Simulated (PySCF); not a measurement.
Computed shifts of a molecule C2H3BO3, PBE/pcSseg-1 run with PySCF, GIAO, gas phase, equivalent atoms averaged, in ppm (number of nuclei): ¹³C: 235.8 (1), 92.3 (1). ¹H: 4.95 (2), 4.20 (1). References: ¹⁷O against H2O (σ = 334.3 ppm); ¹³C against TMS (σ = 182.0 ppm); ¹¹B against BF3 (σ = 83.9 ppm); ¹H against TMS (σ = 31.49 ppm), references at their B3LYP-D3(BJ)/def2-TZVP geometries, non-relativistic. Geometry: TPSSh-D3(BJ)/def2-SVP. One conformer was computed; it need not be the lowest.

Question: Which molecule gave these data?
A) O=C1COB1O
B) C=C1OB(O)O1
C) CB1OC(=O)O1
D) O=C1OCB1O

Answer: A, O=C1COB1O
